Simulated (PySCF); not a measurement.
Gas-phase reaction: 4 (CH₃)₂Si + 2 CCl₃ ⇌ 2 ethylsilane + 3 C₂H₂ (acetylene) + 2 SiHCl₃

Energies from PySCF, thermal terms from the rigid-rotor harmonic-oscillator model, ideal gas at 1 bar. † marks an energy on the PBE0/def2-TZVP geometry and frequencies. MP2 and CCSD(T) freeze the core. Open shells (unrestricted): CCl₃ (multiplicity 2); the rest are closed-shell singlets. B3LYP is the form with VWN-RPA correlation. (CH₃)₂Si: computed as isolated molecules; such fragments, hydroxides, amides, oligomers or adducts are transient or little studied in the gas. MP2 isn't extrapolated to the basis-set limit. CCSD(T) isn't extrapolated to the basis-set limit.

B3LYP/def2-TZVP† gives ΔH°(298 K) = -1038 kJ.

What do CCSD(T)/def2-SVP†, M06-2X/def2-TZVP†, MP2/def2-SVP† give?

CCSD(T)/def2-SVP†: -1065 kJ; M06-2X/def2-TZVP†: -1049 kJ; MP2/def2-SVP†: -1145 kJ. For scale, ΔH°(298 K) is -1038 kJ at this level, -1042 kJ at ωB97M-V/def2-TZVP†, and runs from -1162 to -879 kJ over the 20 levels computed.
